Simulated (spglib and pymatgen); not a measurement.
Simulated powder pattern, Co Kα, λ = 1.79026 Å (kinematic, ideal powder, no thermal factors, no anomalous dispersion; the 14 strongest lines at most, above 1 %, up to 2θ = 90°):

| 2θ (°) | I/Imax (%) |
|---|---|
| 31.82 | 100 |
| 40.88 | 26 |
| 40.89 | 13 |
| 41.00 | 13 |
| 47.06 | 13 |
| 47.16 | 13 |
| 62.82 | 14 |
| 62.89 | 14 |
| 62.91 | 13 |
| 63.07 | 13 |
| 66.48 | 16 |
| 71.14 | 11 |
| 79.96 | 6.0 |
| 80.92 | 10 |

Problem. To which candidate does the pattern belong?
(A) VP2O7, C2/c (No. 15), a = 15.5758 Å, b = 4.3274 Å, c = 9.8825 Å, α = γ = 90.00°, β = 127.49°
(B) VOF, P2₁ (No. 4), a = 4.6079 Å, b = 4.6294 Å, c = 9.2332 Å, α = γ = 90.00°, β = 90.16°
(C) NaVF3, Pm-3m (No. 221), a = b = c = 4.1678 Å, α = β = γ = 90.00°
(D) Pb2OF2, P4₂/nmc, origin choice 1 (No. 137), a = b = 8.2021 Å, c = 5.7323 Å, α = β = γ = 90.00°

Solution. B, VOF, P2₁ (No. 4), a = 4.6079 Å, b = 4.6294 Å, c = 9.2332 Å, α = γ = 90.00°, β = 90.16°

Other candidates: VP2O7, DFT-relaxed, Materials Project mp-18942; NaVF3, DFT-relaxed, Materials Project mp-20572; Pb2OF2, DFT-relaxed, Materials Project mp-27355.

Coordinates from mp-764900 of the Materials Project (computed, not measured). Analysis: spglib and pymatgen, 0.01 Å.
